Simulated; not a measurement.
Consider the energy of the reaction as written. Reaction: 1/2 cell B + 1/2 C (graphite) → cell A. The sign is products less reactants.

Cell A: a slab of TaN (rock salt, Fm-3m) cut along (100), 21 atoms, square cell of 4.39 Å (19.2 Å²), symmetry P4mm within 0.02 Å, 10.2 Å thick under 16 Å of vacuum, in-plane vectors held at the crystal's; planes from bottom to top: Ta2N2 × 5 | C, its two faces unlike (dipole correction applied); added, foreign or displaced atoms, above the top plane: C bound to 1 N at 1.45 Å; partly filled levels (a metallic host or states in the gap) with PBE; spin state with PBE: run without spin, k-point mesh 7×7×1.
```xyz
21
Lattice="4.3850 0.0000 0.0000 0.0000 4.3850 0.0000 0.0000 0.0000 26.2317" Properties=species:S:1:pos:R:3 pbc="T T T"
N      0.0000     2.1925     7.7393
Ta     0.0000     0.0000     8.1346
Ta     2.1925     2.1925     8.1346
N      2.1925     0.0000     7.7703
Ta     0.0000     2.1925    10.0577
N      0.0000     0.0000    10.2679
Ta     2.1925     0.0000    10.1062
N      2.1925     2.1925    10.2679
N      0.0000     2.1925    12.2054
Ta     0.0000     0.0000    12.5297
Ta     2.1925     2.1925    12.5297
N      2.1925     0.0000    12.3230
Ta     0.0000     2.1925    14.3974
N      0.0000     0.0000    14.7745
Ta     2.1925     0.0000    14.6712
N      2.1925     2.1925    14.7745
N      0.0000     2.1925    16.4897
Ta     0.0000     0.0000    16.9476
Ta     2.1925     2.1925    16.9476
N      2.1925     0.0000    16.9265
C      0.0000     2.1925    17.9367
```

Cell B: a slab of TaN (rock salt, Fm-3m) cut along (100), 41 atoms, square cell of 6.20 Å (38.5 Å²), symmetry P4mm within 0.02 Å, 10.4 Å thick under 16 Å of vacuum, in-plane vectors held at the crystal's; planes from bottom to top: Ta4N4 × 5 | C, its two faces unlike (dipole correction applied); added, foreign or displaced atoms, above the top plane: C bound to 1 N at 1.46 Å; spin state with PBE: run without spin, k-point mesh 4×4×1.
```
CELL_PARAMETERS angstrom
      6.20134     0.00000     0.00000
      0.00000     6.20134     0.00000
      0.00000     0.00000    26.23169
ATOMIC_POSITIONS crystal
  Ta 0.01289 0.01289 0.30840
  Ta 0.01289 0.48711 0.30840
  N  0.25000 0.25000 0.28398
  N  0.25000 0.75000 0.29628
  Ta 0.48711 0.01289 0.30840
  Ta 0.48711 0.48711 0.30840
  N  0.75000 0.25000 0.29628
  N  0.75000 0.75000 0.30422
  N  0.99891 0.99891 0.39166
  Ta 0.25000 0.25000 0.38045
  N  0.99891 0.50109 0.39166
  Ta 0.25000 0.75000 0.38454
  N  0.50109 0.99891 0.39166
  Ta 0.75000 0.25000 0.38454
  N  0.50109 0.50109 0.39166
  Ta 0.75000 0.75000 0.38461
  Ta 0.00715 0.00715 0.47724
  Ta 0.00715 0.49285 0.47724
  N  0.25000 0.25000 0.45995
  N  0.25000 0.75000 0.46930
  Ta 0.49285 0.00715 0.47724
  Ta 0.49285 0.49285 0.47724
  N  0.75000 0.25000 0.46930
  N  0.75000 0.75000 0.47484
  N  0.00340 0.00340 0.56196
  Ta 0.25000 0.25000 0.54533
  N  0.00340 0.49660 0.56196
  Ta 0.25000 0.75000 0.55802
  N  0.49660 0.00340 0.56196
  Ta 0.75000 0.25000 0.55802
  N  0.49660 0.49660 0.56196
  Ta 0.75000 0.75000 0.55867
  Ta 0.00191 0.00191 0.64087
  Ta 0.00191 0.49809 0.64087
  N  0.25000 0.25000 0.62447
  N  0.25000 0.75000 0.64666
  Ta 0.49809 0.00191 0.64087
  Ta 0.49809 0.49809 0.64087
  N  0.75000 0.25000 0.64666
  N  0.75000 0.75000 0.65394
  C  0.25000 0.25000 0.67999
```

Reference: C (graphite, P6₃/mmc), 4 atoms in the cell, k-point mesh 18×18×6 on the run's own vectors. Conventional cell: a = b = 2.4650 Å, c = 6.7419 Å, α = β = 90.00°, γ = 120.00°.

Plane-wave PAW calculations with the program, its default PAW set, cutoff 420 eV, 500 eV for r2SCAN. The structures are at rest with PBE+D3(BJ), within the held lattices; other levels are single points on them. Neutral cells; Fermi-Dirac smearing of at most 0.05 eV in the solids, energies taken to zero width. The lattices are those relaxed with PBE+D3(BJ), so at other levels the solids can be strained, which adds to the spread. Larger cells are relaxed from a start prepared with the learned potential CHGNet, on a coarser mesh till forces fall under 0.03 eV/Å, which some starts already meet. A dispersion term (D3(BJ), or D4 for r2SCAN) was computed beside these levels and is taken off wherever the name lacks it. Static lattices, no vibrational contributions. No structure search was made; lower ones may exist. Spin-orbit coupling is left out. No correction for cell size. The cells' k-point meshes differ in density, so the last digit is unsettled. Cell A has symmetry P4mm within 0.02 Å and got no random move, so less symmetric positions, which may lie lower, weren't tried. Cell B has symmetry P4mm within 0.02 Å and got no random move, so less symmetric positions, which may lie lower, weren't tried.

Q: Predict the value from r2SCAN.

A: 0.90 eV, for 1/2 cell B + 1/2 C (graphite) → cell A.

Q: How does the value move with the functional?

A: 
```tsv
Method	value (eV)	less r2SCAN
PBE	0.93	0.03
PBE+D3(BJ)	0.90	0.00
r2SCAN+D4	0.89	-0.01
```

The levels shown span only 0.04 eV, too little to tell them apart.
